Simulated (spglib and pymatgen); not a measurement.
## TmMnO₃ in P6₃cm

Space group P6₃cm (No. 185); a = b = 6.0532 Å, c = 11.3509 Å, α = β = 90.00°, γ = 120.00°

```
atom  site  symmetry       x       y       z
----  ----  --------  ------  ------  ------
Tm      4b       3..  0.3333  0.6667  0.2278
Tm      2a       3.m  0.0000  0.0000  0.2729
Mn      6c       ..m  0.3335  0.3335  0.4972
O       4b       3..  0.3333  0.6667  0.0179
O       6c       ..m  0.3608  0.3608  0.3327
O       6c       ..m  0.3055  0.3055  0.6620
O       2a       3.m  0.0000  0.0000  0.4727
```

Task: Decompose the zone-centre vibrations into irreducible representations and say which are IR or Raman active.

Result: Point group 6mm, 30 atoms in the primitive cell, 90 modes. Γ = 10A1 + 5A2 + 5B1 + 10B2 + 15E1 + 15E2. Acoustic: A1 + E1. IR active: 9A1 + 14E1. Raman active: 9A1 + 14E1 + 15E2. Silent: 5A2 + 5B1 + 10B2. (Labels as in phonopy's character tables, standard setting.)

The structure is the DFT-relaxed one (GGA, GGA+U or r2SCAN) of Materials Project entry mp-554211. (spglib and pymatgen; tolerance 0.01 Å.)
